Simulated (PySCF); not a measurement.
Gas-phase reaction: 3 C₄H₁₀ (isobutane) ⇌ C₄H₆ (butadiene) + 4 C₂H₆

Computed with PySCF (xtb for GFN2) and rigid-rotor harmonic-oscillator thermochemistry at 1 bar. Table values come from the NASA 1993 polynomials. † marks an energy on the PBE0/def2-TZVP geometry and frequencies; other levels use their own. 6-31G* has spherical d functions here. All species are closed-shell singlets. B3LYP is the form with VWN-RPA correlation.

Levels: a) M06-2X/def2-TZVP†; b) B3LYP/6-31G*; c) GFN2-xTB; d) BLYP/def2-TZVP†.

Problem. Order the levels by the distance of their ΔH°(298 K) from the table for this reaction, closest first.

Solution. a (+2 kJ), b (-33 kJ), c (+72 kJ), d (-105 kJ)

The table gives 180 kJ. The order holds for this reaction alone, and for the 1993 entries, some of which have been revised since.
